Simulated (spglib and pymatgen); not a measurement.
Space group Fm-3m (No. 225); a = b = c = 9.1130 Å, α = β = γ = 90.00°

```json
[
 {"atom": "Rb", "site": "8c", "symmetry": "-43m", "x": "0.2500", "y": "0.2500", "z": "0.2500"},
 {"atom": "Rb", "site": "4b", "symmetry": "m-3m", "x": "0.5000", "y": "0.5000", "z": "0.5000"},
 {"atom": "Rh", "site": "4a", "symmetry": "m-3m", "x": "0.0000", "y": "0.0000", "z": "0.0000"},
 {"atom": "F", "site": "24e", "symmetry": "4m.m", "x": "0.0000", "y": "0.0000", "z": "0.2174"}
]
```

Task: Expand the sites to the full conventional cell.

Result: 40 atoms, in fractional coordinates:

```
atom       x       y       z
----  ------  ------  ------
Rb    0.2500  0.2500  0.2500
Rb    0.2500  0.2500  0.7500
Rb    0.2500  0.7500  0.2500
Rb    0.2500  0.7500  0.7500
Rb    0.7500  0.2500  0.2500
Rb    0.7500  0.2500  0.7500
Rb    0.7500  0.7500  0.2500
Rb    0.7500  0.7500  0.7500
Rb    0.0000  0.0000  0.5000
Rb    0.0000  0.5000  0.0000
Rb    0.5000  0.0000  0.0000
Rb    0.5000  0.5000  0.5000
Rh    0.0000  0.0000  0.0000
Rh    0.0000  0.5000  0.5000
Rh    0.5000  0.0000  0.5000
Rh    0.5000  0.5000  0.0000
F     0.0000  0.0000  0.2174
F     0.0000  0.0000  0.7826
F     0.0000  0.2174  0.0000
F     0.0000  0.2826  0.5000
F     0.0000  0.5000  0.2826
F     0.0000  0.5000  0.7174
F     0.0000  0.7174  0.5000
F     0.0000  0.7826  0.0000
F     0.2174  0.0000  0.0000
F     0.2174  0.5000  0.5000
F     0.2826  0.0000  0.5000
F     0.2826  0.5000  0.0000
F     0.5000  0.0000  0.2826
F     0.5000  0.0000  0.7174
F     0.5000  0.2174  0.5000
F     0.5000  0.2826  0.0000
F     0.5000  0.5000  0.2174
F     0.5000  0.5000  0.7826
F     0.5000  0.7174  0.0000
F     0.5000  0.7826  0.5000
F     0.7174  0.0000  0.5000
F     0.7174  0.5000  0.0000
F     0.7826  0.0000  0.0000
F     0.7826  0.5000  0.5000
```

Structure: Materials Project mp-1113824, relaxed with DFT. By spglib and pymatgen, symprec 0.01 Å.
